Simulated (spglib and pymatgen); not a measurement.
# PrSnRh in P-62m

Space group P-62m (No. 189); a = b = 7.4705 Å, c = 4.2021 Å, α = β = 90.00°, γ = 120.00°

```
atom  site  symmetry       x       y       z
----  ----  --------  ------  ------  ------
Pr      3f       m2m  0.0000  0.4146  0.0000
Sn      3g       m2m  0.2479  0.2479  0.5000
Rh      2d      -6..  0.3333  0.6667  0.5000
Rh      1a      -62m  0.0000  0.0000  0.0000
```

Question: Describe the stacking of atomic layers parallel to (101) and the surface mesh of an ideal cut.

Answer: Surface mesh 7.471 Å × 8.571 Å, angle 115.8°, area 57.63 Å². The stacking repeats (up to a lateral shift) every 3.524 Å. Layers (atoms within 0.1 Å grouped), per mesh:

| layer | height (Å) | atoms | gap to next (Å) |
|---|---|---|---|
| 1 | 0.00 | Pr Rh | 0.59 |
| 2 | 0.59 | Rh | 0.30 |
| 3 | 0.89 | Sn | 0.57 |
| 4 | 1.46 | Pr | 0.30 |
| 5 | 1.76 | Sn | 0.30 |
| 6 | 2.06 | Pr | 0.57 |
| 7 | 2.64 | Sn | 0.30 |
| 8 | 2.94 | Rh | 0.59 |

Coordinates from mp-12381 of the Materials Project (computed, not measured). Worked out with spglib and pymatgen to 0.01 Å.
